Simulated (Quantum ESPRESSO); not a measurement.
# Complex bands of LiMgF3 (cubic perovskite type) under compression and tension, part 2 of 4

How does squeezing or stretching LiMgF3 (cubic perovskite type) change its quality as a tunnel barrier?

Quantum ESPRESSO 7.5; plane-wave DFT, PBE, GBRV ultrasoft pseudopotentials.

So far: The starting structure; Ground state, a = 3.69 Å.

The structure was built from a prototype and need not be the compound's stable phase.

## (3) Complex band structure, a = 3.69 Å

Level of this step: complex band structure by pwcond; plane-wave DFT, PBE, GBRV ultrasoft pseudopotentials (Quantum ESPRESSO).

ikind = 0 solves one period of the crystal for all kz, real and complex, at each energy and k across. ewind and epsproj trim the two-dimensional plane-wave basis; nz1 sets the subslabs.

File a0.cbs.in:

```
&inputcond
  outdir = './out'
  prefixl = 'a0.scf'
  band_file = 'a0.cbs'
  ikind = 0
  ewind = 4.0
  epsproj = 1e-05
  nz1 = 7
  energy0 = 9.45
  denergy = -0.35
/
3
  0.00000000 0.00000000 1.00000000
  0.50000000 0.00000000 1.00000000
  0.50000000 0.50000000 1.00000000
31
```

The run is started by

```console
$ OMP_NUM_THREADS=1 mpirun -n 2 pwcond.x -in a0.cbs.in > a0.cbs.out
```

The log of the run:

```text
[banner, memory and clock lines left out]
Program PWCOND v.7.5 starts

          URL

     ./out/a0.scf.save/

     IMPORTANT: XC functional enforced from input :
     Exchange-correlation= PBE
                           (   1   4   3   4   0   0   0)
     Any further DFT definition will be discarded
     Please, verify this is what you really want

     Reading collected, re-writing distributed wavefunctions

===== INPUT FILE containing the left lead =====

     GEOMETRY:

     lattice parameter (alat)  =       6.9731  a.u.
     the volume                =     339.0593 (a.u.)^3
     the cross section         =      48.6240 (a.u.)^2
     l of the unit cell        =       1.0000 (alat)
     number of atoms/cell      =            5
     number of atomic types    =            3

     crystal axes: (cart. coord. in units of alat)
               a(1) = (  1.0000  0.0000  0.0000 )
               a(2) = (  0.0000  1.0000  0.0000 )
               a(3) = (  0.0000  0.0000  1.0000 )

   Cartesian axes

     site n.     atom                  positions (alat units)
          1        Li     tau(  1)=(  0.0000  0.0000  1.0000  )
          2        F      tau(  2)=(  0.5000  0.5000  1.0000  )
          3        Mg     tau(  3)=(  0.5000  0.5000  0.5000  )
          4        F      tau(  4)=(  0.5000  0.0000  0.5000  )
          5        F      tau(  5)=(  0.0000  0.5000  0.5000  )

     nr1s                      =           30
     nr2s                      =           30
     nr3s                      =           30
     nr1sx                     =           30
     nr2sx                     =           30
     nr3sx                     =           30
     nr1                       =           32
     nr2                       =           32
     nr3                       =           32
     nr1x                      =           32
     nr2x                      =           32
     nr3x                      =           32

 _______________________________
  Radii of nonlocal spheres:

     type       ibeta     ang. mom.          radius (alat units)
       Li         1         0                    0.2891
       Li         2         0                    0.2891
       Li         3         0                    0.2891
       Li         4         1                    0.2891
       Li         5         1                    0.2891
       F          1         0                    0.2025
       F          2         0                    0.2025
       F          3         1                    0.2025
       F          4         1                    0.2025
       Mg         1         0                    0.2172
       Mg         2         0                    0.2172
       Mg         3         0                    0.2172
       Mg         4         1                    0.2172
       Mg         5         1                    0.2172
       Mg         6         2                    0.2172
       Mg         7         2                    0.2172
----- General information -----

----- Complex band structure calculation -----

     nrx                       =           30
     nry                       =           30
     nz1                       =            7

     energy0               =         9.4E+00
     denergy               =        -3.5E-01
     nenergy               =         31
     ecut2d                =         4.0E+01
     ewind                 =         4.0E+00
     epsproj               =         1.0E-05

     number of k_|| points=    3
                       cryst. coord.
        k(    1) = (   0.0000000   0.0000000), wk =   0.3333333
        k(    2) = (   0.5000000   0.0000000), wk =   0.3333333
        k(    3) = (   0.5000000   0.5000000), wk =   0.3333333
----- Information about left lead -----

     nocros                   =           17
     noins                    =           35
     norb                     =           69
     norbf                    =           69
     nrz                      =           30

      iorb      type   ibeta   ang. mom.   m       position (alat)
        1        1       1        0        1   taunew(   1)=(  0.0000  0.0000  0.0000)
        2        1       2        0        1   taunew(   2)=(  0.0000  0.0000  0.0000)
        3        1       3        0        1   taunew(   3)=(  0.0000  0.0000  0.0000)
        4        1       4        1        1   taunew(   4)=(  0.0000  0.0000  0.0000)
        5        1       4        1        2   taunew(   5)=(  0.0000  0.0000  0.0000)
        6        1       4        1        3   taunew(   6)=(  0.0000  0.0000  0.0000)
        7        1       5        1        1   taunew(   7)=(  0.0000  0.0000  0.0000)
        8        1       5        1        2   taunew(   8)=(  0.0000  0.0000  0.0000)
        9        1       5        1        3   taunew(   9)=(  0.0000  0.0000  0.0000)
       10        2       1        0        1   taunew(  10)=(  0.5000  0.5000  0.0000)
       11        2       2        0        1   taunew(  11)=(  0.5000  0.5000  0.0000)
       12        2       3        1        1   taunew(  12)=(  0.5000  0.5000  0.0000)
       13        2       3        1        2   taunew(  13)=(  0.5000  0.5000  0.0000)
       14        2       3        1        3   taunew(  14)=(  0.5000  0.5000  0.0000)
       15        2       4        1        1   taunew(  15)=(  0.5000  0.5000  0.0000)
       16        2       4        1        2   taunew(  16)=(  0.5000  0.5000  0.0000)
       17        2       4        1        3   taunew(  17)=(  0.5000  0.5000  0.0000)
       18        3       1        0        1   taunew(  18)=(  0.5000  0.5000  0.5000)
       19        3       2        0        1   taunew(  19)=(  0.5000  0.5000  0.5000)
       20        3       3        0        1   taunew(  20)=(  0.5000  0.5000  0.5000)
       21        3       4        1        1   taunew(  21)=(  0.5000  0.5000  0.5000)
       22        3       4        1        2   taunew(  22)=(  0.5000  0.5000  0.5000)
       23        3       4        1        3   taunew(  23)=(  0.5000  0.5000  0.5000)
       24        3       5        1        1   taunew(  24)=(  0.5000  0.5000  0.5000)
       25        3       5        1        2   taunew(  25)=(  0.5000  0.5000  0.5000)
       26        3       5        1        3   taunew(  26)=(  0.5000  0.5000  0.5000)
       27        3       6        2        1   taunew(  27)=(  0.5000  0.5000  0.5000)
       28        3       6        2        2   taunew(  28)=(  0.5000  0.5000  0.5000)
       29        3       6        2        3   taunew(  29)=(  0.5000  0.5000  0.5000)
       30        3       6        2        4   taunew(  30)=(  0.5000  0.5000  0.5000)
       31        3       6        2        5   taunew(  31)=(  0.5000  0.5000  0.5000)
       32        3       7        2        1   taunew(  32)=(  0.5000  0.5000  0.5000)
       33        3       7        2        2   taunew(  33)=(  0.5000  0.5000  0.5000)
       34        3       7        2        3   taunew(  34)=(  0.5000  0.5000  0.5000)
       35        3       7        2        4   taunew(  35)=(  0.5000  0.5000  0.5000)
       36        3       7        2        5   taunew(  36)=(  0.5000  0.5000  0.5000)
       37        2       1        0        1   taunew(  37)=(  0.5000  0.0000  0.5000)
       38        2       2        0        1   taunew(  38)=(  0.5000  0.0000  0.5000)
       39        2       3        1        1   taunew(  39)=(  0.5000  0.0000  0.5000)
       40        2       3        1        2   taunew(  40)=(  0.5000  0.0000  0.5000)
       41        2       3        1        3   taunew(  41)=(  0.5000  0.0000  0.5000)
       42        2       4        1        1   taunew(  42)=(  0.5000  0.0000  0.5000)
       43        2       4        1        2   taunew(  43)=(  0.5000  0.0000  0.5000)
       44        2       4        1        3   taunew(  44)=(  0.5000  0.0000  0.5000)
       45        2       1        0        1   taunew(  45)=(  0.0000  0.5000  0.5000)
       46        2       2        0        1   taunew(  46)=(  0.0000  0.5000  0.5000)
       47        2       3        1        1   taunew(  47)=(  0.0000  0.5000  0.5000)
       48        2       3        1        2   taunew(  48)=(  0.0000  0.5000  0.5000)
       49        2       3        1        3   taunew(  49)=(  0.0000  0.5000  0.5000)
       50        2       4        1        1   taunew(  50)=(  0.0000  0.5000  0.5000)
       51        2       4        1        2   taunew(  51)=(  0.0000  0.5000  0.5000)
       52        2       4        1        3   taunew(  52)=(  0.0000  0.5000  0.5000)
       53        1       1        0        1   taunew(  53)=(  0.0000  0.0000  1.0000)
       54        1       2        0        1   taunew(  54)=(  0.0000  0.0000  1.0000)
       55        1       3        0        1   taunew(  55)=(  0.0000  0.0000  1.0000)
       56        1       4        1        1   taunew(  56)=(  0.0000  0.0000  1.0000)
       57        1       4        1        2   taunew(  57)=(  0.0000  0.0000  1.0000)
       58        1       4        1        3   taunew(  58)=(  0.0000  0.0000  1.0000)
       59        1       5        1        1   taunew(  59)=(  0.0000  0.0000  1.0000)
       60        1       5        1        2   taunew(  60)=(  0.0000  0.0000  1.0000)
       61        1       5        1        3   taunew(  61)=(  0.0000  0.0000  1.0000)
       62        2       1        0        1   taunew(  62)=(  0.5000  0.5000  1.0000)
       63        2       2        0        1   taunew(  63)=(  0.5000  0.5000  1.0000)
       64        2       3        1        1   taunew(  64)=(  0.5000  0.5000  1.0000)
       65        2       3        1        2   taunew(  65)=(  0.5000  0.5000  1.0000)
       66        2       3        1        3   taunew(  66)=(  0.5000  0.5000  1.0000)
       67        2       4        1        1   taunew(  67)=(  0.5000  0.5000  1.0000)
       68        2       4        1        2   taunew(  68)=(  0.5000  0.5000  1.0000)
       69        2       4        1        3   taunew(  69)=(  0.5000  0.5000  1.0000)
    k slab    z(k)  z(k+1)     crossing(iorb=1,norb)
    1   0.0000 0.0333 0.0333   111111111111111110000000000000000000000000000000000000000000000000000
    2   0.0333 0.0667 0.0333   111111111111111110000000000000000000000000000000000000000000000000000
    3   0.0667 0.1000 0.0333   111111111111111110000000000000000000000000000000000000000000000000000
    4   0.1000 0.1333 0.0333   111111111111111110000000000000000000000000000000000000000000000000000
    5   0.1333 0.1667 0.0333   111111111111111110000000000000000000000000000000000000000000000000000
    6   0.1667 0.2000 0.0333   111111111111111110000000000000000000000000000000000000000000000000000
    7   0.2000 0.2333 0.0333   111111111111111110000000000000000000000000000000000000000000000000000
    8   0.2333 0.2667 0.0333   111111111000000000000000000000000000000000000000000000000000000000000
    9   0.2667 0.3000 0.0333   111111111000000001111111111111111111111111111111111100000000000000000
   10   0.3000 0.3333 0.0333   000000000000000001111111111111111111111111111111111100000000000000000
   11   0.3333 0.3667 0.0333   000000000000000001111111111111111111111111111111111100000000000000000
   12   0.3667 0.4000 0.0333   000000000000000001111111111111111111111111111111111100000000000000000
   13   0.4000 0.4333 0.0333   000000000000000001111111111111111111111111111111111100000000000000000
   14   0.4333 0.4667 0.0333   000000000000000001111111111111111111111111111111111100000000000000000
   15   0.4667 0.5000 0.0333   000000000000000001111111111111111111111111111111111100000000000000000
   16   0.5000 0.5333 0.0333   000000000000000001111111111111111111111111111111111100000000000000000
   17   0.5333 0.5667 0.0333   000000000000000001111111111111111111111111111111111100000000000000000
   18   0.5667 0.6000 0.0333   000000000000000001111111111111111111111111111111111100000000000000000
   19   0.6000 0.6333 0.0333   000000000000000001111111111111111111111111111111111100000000000000000
   20   0.6333 0.6667 0.0333   000000000000000001111111111111111111111111111111111100000000000000000
   21   0.6667 0.7000 0.0333   000000000000000001111111111111111111111111111111111100000000000000000
   22   0.7000 0.7333 0.0333   000000000000000001111111111111111111111111111111111111111111100000000
   23   0.7333 0.7667 0.0333   000000000000000000000000000000000000000000000000000011111111100000000
   24   0.7667 0.8000 0.0333   000000000000000000000000000000000000000000000000000011111111111111111
   25   0.8000 0.8333 0.0333   000000000000000000000000000000000000000000000000000011111111111111111
   26   0.8333 0.8667 0.0333   000000000000000000000000000000000000000000000000000011111111111111111
   27   0.8667 0.9000 0.0333   000000000000000000000000000000000000000000000000000011111111111111111
   28   0.9000 0.9333 0.0333   000000000000000000000000000000000000000000000000000011111111111111111
   29   0.9333 0.9667 0.0333   000000000000000000000000000000000000000000000000000011111111111111111
   30   0.9667 1.0000 0.0333   000000000000000000000000000000000000000000000000000011111111111111111
 ngper, shell number =          149          24
 ngper, n2d =          149         113
---  E-Ef =    9.4500000  k =    0.0000000   0.0000000
---  ie =          1  ik =          1
 Nchannels of the left tip =            0
 Right moving states:
   k1(2pi/a)   k2(2pi/a)   E-Ef (eV)
 Left moving states:
   k1(2pi/a)   k2(2pi/a)   E-Ef (eV)

---  E-Ef =    9.1000000  k =    0.0000000   0.0000000
---  ie =          2  ik =          1
 Nchannels of the left tip =            0
 Right moving states:
   k1(2pi/a)   k2(2pi/a)   E-Ef (eV)
 Left moving states:
   k1(2pi/a)   k2(2pi/a)   E-Ef (eV)
[... further energies and points left out ...]
---  E-Ef =   -0.7000000  k =    0.5000000   0.5000000
---  ie =         30  ik =          3
 Nchannels of the left tip =            2
 Right moving states:
   k1(2pi/a)   k2(2pi/a)   E-Ef (eV)
   0.1747054  -0.0000000  -0.7000000
   0.1747054  -0.0000000  -0.7000000
 Left moving states:
   k1(2pi/a)   k2(2pi/a)   E-Ef (eV)
  -0.1747075  -0.0000000  -0.7000000
  -0.1747075  -0.0000000  -0.7000000

---  E-Ef =   -1.0500000  k =    0.5000000   0.5000000
---  ie =         31  ik =          3
 Nchannels of the left tip =            2
 Right moving states:
   k1(2pi/a)   k2(2pi/a)   E-Ef (eV)
   0.0920042  -0.0000000  -1.0500000
   0.0920042  -0.0000000  -1.0500000
 Left moving states:
   k1(2pi/a)   k2(2pi/a)   E-Ef (eV)
  -0.0920056  -0.0000000  -1.0500000
  -0.0920056  -0.0000000  -1.0500000

Note: The following floating-point exceptions are signalling: IEEE_UNDERFLOW_FLAG IEEE_DENORMAL
Note: The following floating-point exceptions are signalling: IEEE_UNDERFLOW_FLAG IEEE_DENORMAL
```

Wall time 52 s (2 MPI ranks of Intel Xeon Platinum 8375C at 2.90GHz (Ice Lake), shared host); peak memory 0.15 GiB.

Read from the output:

| Property | Result |
| --- | --- |
| peak of the smallest κ at the zone centre | 0.564 Å⁻¹ |
| energy of the peak at the zone centre | 2.8 eV |
| peak of the smallest κ at (1/2, 0) | 0.719 Å⁻¹ |

K across = (0, 0) in the cell's reciprocal vectors; values within 0.0025 1/Å of each other count once, columns are sorted by size at each energy, a dash where no further value was kept. Im kz of the slowest decaying states against energy, zero at the highest filled level of the SCF mesh:

```tsv
energy (eV)	decay 1 (Å⁻¹)	decay 2 (Å⁻¹)	decay 3 (Å⁻¹)
-1.05	0.999	1.02	1.75
-0.70	0.369	0.428	1.03
0.00	0.319	0.529	0.689
0.35	0.394	0.632	0.758
1.05	0.485	0.769	0.844
1.40	0.514	0.819	0.873
2.10	0.55	0.897	0.913
2.45	0.56	0.926	1.06
2.80	0.564	0.937	0.956
3.50	0.557	0.951	1.00
3.85	0.546	0.954	1.02
4.55	0.507	0.956	1.04
4.90	0.478	0.955	1.03
5.60	0.392	0.948	1.02
5.95	0.327	0.943	1.02
6.30	0.232	0.937	1.01
7.00	0.92	0.999	1.12
7.35	0.91	0.991	1.12
8.05	0.887	0.974	1.13
8.40	0.874	0.964	1.12
9.10	0.063	0.844	0.942
9.45	0.081	0.827	0.93
```

K across = (1/2, 0) in the cell's reciprocal vectors; values within 0.0025 1/Å of each other count once, columns are sorted by size at each energy, a dash where no further value was kept. Im kz of the slowest decaying states against energy, zero at the highest filled level of the SCF mesh:

```tsv
energy (eV)	decay 1 (Å⁻¹)	decay 2 (Å⁻¹)	decay 3 (Å⁻¹)
-1.05	0.75	0.838	1.36
-0.70	0.925	0.964	1.37
-0.35	0.32	0.361	1.02
0.00	0.071	0.451	0.527
0.35	0.402	0.531	0.635
0.70	0.56	0.586	0.715
1.05	0.626	0.682	0.78
1.40	0.656	0.789	0.832
1.75	0.679	0.876	0.893
2.10	0.695	0.913	1.01
2.45	0.707	0.945	1.18
2.80	0.715	0.973	1.18
3.15	0.719	0.996	1.17
3.50	0.719	1.02	1.17
3.85	0.717	1.03	1.16
4.20	0.711	1.05	1.16
4.55	0.703	1.06	1.16
4.90	0.692	1.08	1.15
5.25	0.677	1.09	1.15
5.60	0.66	1.10	1.14
5.95	0.639	1.10	1.14
6.30	0.615	1.11	1.13
6.65	0.586	1.11	1.12
7.00	0.552	1.07	1.10
7.35	0.513	1.00	1.09
7.70	0.465	0.933	1.07
8.05	0.405	0.862	1.05
8.40	0.327	0.784	1.03
8.75	0.209	0.692	1.00
9.10	0.575	0.977	1.07
9.45	0.404	0.949	1.06
```

K across = (1/2, 1/2) in the cell's reciprocal vectors; values within 0.0025 1/Å of each other count once, columns are sorted by size at each energy, a dash where no further value was kept. Table of Im kz of the slowest decaying states by energy, zero at the highest filled level of the SCF mesh:

```tsv
energy (eV)	decay 1 (Å⁻¹)	decay 2 (Å⁻¹)	decay 3 (Å⁻¹)
-1.05	0.376	1.20	1.38
-0.70	0.537	1.39	1.49
-0.35	0.648	1.29	1.40
0.00	0.308	0.735	1.40
0.35	0.376	0.805	1.25
0.70	0.528	0.863	1.39
1.05	0.645	0.911	1.38
1.40	0.745	0.952	1.36
1.75	0.838	0.986	1.35
2.10	0.931	1.01	1.33
2.45	1.03	1.04	1.31
2.80	1.06	1.16	1.29
3.15	1.07	1.27	1.34
3.50	1.08	1.25	1.35
3.85	1.09	1.23	1.35
4.20	1.10	1.20	1.35
4.55	1.10	1.18	1.35
4.90	1.10	1.15	1.34
5.25	1.10	1.12	1.33
5.60	1.09	1.10	1.21
5.95	1.06	1.10	1.12
6.30	1.03	1.05	1.09
6.65	0.99	0.993	1.08
7.00	0.937	0.956	1.08
7.35	0.885	0.916	1.07
7.70	0.834	0.874	1.05
8.05	0.782	0.829	1.04
8.40	0.728	0.779	1.03
8.75	0.67	0.723	1.01
9.10	0.606	0.66	0.995
9.45	0.533	0.586	0.976
```

## (4) Ground state, a = 3.807 Å

File a1.scf.in:

```
&control
  prefix = 'a1.scf'
  outdir = './out'
  pseudo_dir = './pseudo'
  calculation = 'scf'
  tprnfor = .true.
/
&system
  ibrav = 0
  nat = 5
  ntyp = 3
  ecutwfc = 40
  ecutrho = 200
  occupations = 'fixed'
  nbnd = 21
/
&electrons
  conv_thr = 1e-09
  mixing_beta = 0.6
  electron_maxstep = 120
/
ATOMIC_SPECIES
  Li  6.9400  li_pbe_v1.4.uspp.F.UPF
  F   18.9984  f_pbe_v1.4.uspp.F.UPF
  Mg  24.3050  mg_pbe_v1.4.uspp.F.UPF
CELL_PARAMETERS angstrom
  3.80700000000000 0.00000000000000 0.00000000000000
  0.00000000000000 3.80700000000000 0.00000000000000
  0.00000000000000 0.00000000000000 3.80700000000000
ATOMIC_POSITIONS crystal
  Li  0.000000000000 0.000000000000 0.000000000000
  F   0.500000000000 0.500000000000 0.000000000000
  Mg  0.500000000000 0.500000000000 0.500000000000
  F   0.500000000000 0.000000000000 0.500000000000
  F   0.000000000000 0.500000000000 0.500000000000
K_POINTS automatic
  6 6 6 0 0 0
```

The run is started by

```console
$ OMP_NUM_THREADS=1 mpirun -n 2 pw.x -nk 2 -in a1.scf.in > a1.scf.out
```

The log of the run:

```text
[banner, memory and clock lines left out]
Program PWSCF v.7.5 starts
[...]
Message from routine setup:
[...]
number of electrons       =        34.00
     number of Kohn-Sham states=           21
     kinetic-energy cutoff     =      40.0000  Ry
     charge density cutoff     =     200.0000  Ry
[...]
number of k points=    20
[...]
Dense  grid:    17845 G-vectors     FFT dimensions: (  36,  36,  36)
[...]
Starting wfcs are   22 randomized atomic wfcs
[...]
estimated scf accuracy    <       0.22504272 Ry
[...]
estimated scf accuracy    <       0.06146962 Ry
[...]
estimated scf accuracy    <       0.00308264 Ry
[...]
estimated scf accuracy    <       0.00014781 Ry
[...]
estimated scf accuracy    <       0.00000560 Ry
[...]
estimated scf accuracy    <       0.00000047 Ry
[...]
estimated scf accuracy    <          2.8E-09 Ry
[...]
estimated scf accuracy    <          1.5E-09 Ry
[...]
highest occupied, lowest unoccupied level (ev):     1.3148    7.5071
!    total energy              =    -286.29967792 Ry
     estimated scf accuracy    <          1.9E-11 Ry
[...]
one-electron contribution =    -203.20459847 Ry
     hartree contribution      =     113.03365494 Ry
     xc contribution           =     -48.86888809 Ry
     ewald contribution        =    -147.25984631 Ry
     convergence has been achieved in   9 iterations
[...]
Total force =     0.000000     Total SCF correction =     0.000000
[...]
```

Run time: 5.8 s. Hardware: 2 MPI ranks; peak memory 0.2 GiB; 11 s of CPU time.

Numbers from this step:

* free energy: -3895.3056 eV
* valence top, on the run's zero: 1.315 eV
* conduction bottom, on the run's zero: 7.507 eV
* gap by band count: 6.192 eV

(Part 2 of 4 ends here.)

[Logs are printed without paths, hosts, clocks, repeated set-up lines and the standing remarks that a program may print on its own settings, such as how far it seeks lower states.]

[Hosts, paths, dates, database ids (printed as entryN), source tags and the programs' standing remarks are cut or masked in the printed files.]

[Maps of the electrostatic potential energy from the unnamed code leave out the sawtooth potential of an applied field or a dipole correction, so their vacuum need not be flat; planar profiles and work functions include it.]
